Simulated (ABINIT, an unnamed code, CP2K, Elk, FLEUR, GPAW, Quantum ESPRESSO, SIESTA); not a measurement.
## Code comparison for BaS (Fm-3m, 2 atoms in the cell)

Self-consistent single point.

```
BaS
1.0
    0.00000     3.19500     3.19500
    3.19500     0.00000     3.19500
    3.19500     3.19500     0.00000
Ba S
1 1
Direct
  0.00000   0.00000   0.00000
  0.50000   0.50000   0.50000
```

Shared settings, as the unnamed code writes them: kpoints.mp_grid.grid = 7 7 7; scf.occupations.method = fermi_dirac; scf.occupations.width = 0.0007 Ry. Potentials and cutoffs stand in the table.

| code | model | pressure (GPa) | gap on the mesh (eV) | cutoff |
|---|---|---|---|---|
| GPAW | LDA (Perdew-Wang 92), GPAW PAW datasets LDA (gpaw-data 1.0.1) | -2.12 | 1.995 | 550 eV |
| Quantum ESPRESSO | LDA (PZ), PSlibrary PAW (LDA) pseudopotentials | -2.26 | 2.006 | 45 Ry |
| SIESTA | LDA PW92, numerical atomic orbitals DZP, PseudoDojo LDA standard norm-conserving potentials (rewritten from UPF to PSML) | 0.38 | 2.914 | grid 350 Ry |
| unnamed code | LDA (PW92), default PAW files made with PBE | -2.52 | 2.067 | default |
| FLEUR | LDA (Perdew-Zunger), all-electron FLAPW (FLEUR), scalar-relativistic valence | – | 2.066 | Kmax 3.8 1/bohr |
| CP2K | LDA (Pade form), GPW, DZVP-MOLOPT-SR-GTH basis, GTH-PADE potentials (GTH_POTENTIALS) | -1.47 | 2.679 | grid 500 Ry |
| ABINIT | LDA (PW92), norm-conserving pseudopotentials (PseudoDojo nc-sr-04 LDA standard) | -2.58 | 2.070 | 28 Ha |
| Elk | LDA (PW92), all-electron FP-LAPW, Elk's shipped species files, APW+lo basis with extra local orbitals | – | 2.068 | rgkmax 7.5 |

A dash marks a value that a program does not give, or that is left out as unsure.

Gaps are read on the mesh.

The spread over the programs that give each value: pressure within 2.96 GPa; gap on the mesh within 0.919 eV.

SIESTA and CP2K use small atom-centred bases, whose incompleteness enters pressures, forces and empty levels differently from a plane-wave cutoff. FLEUR and Elk treat all electrons, but the usual bases taken here (sphere radii, linearisation, local orbitals, empty states) were not tested for convergence, so the values are no reference for the others. The unnamed code's pressure is given at a fixed set of plane waves, as the other plane-wave codes print theirs. The same LDA comes in different parametrisations, which differ slightly. In the pressure, SIESTA (by 2.77) lies more than 1 GPa from the median of the plane-wave programs. In the gap, SIESTA (by 0.877) and CP2K (by 0.643) lie more than 0.12 eV from the median of the plane-wave programs.

The starting cell has typed, rounded lattice constants, without a prior relaxation at this level.

Keys are those of the unnamed code.
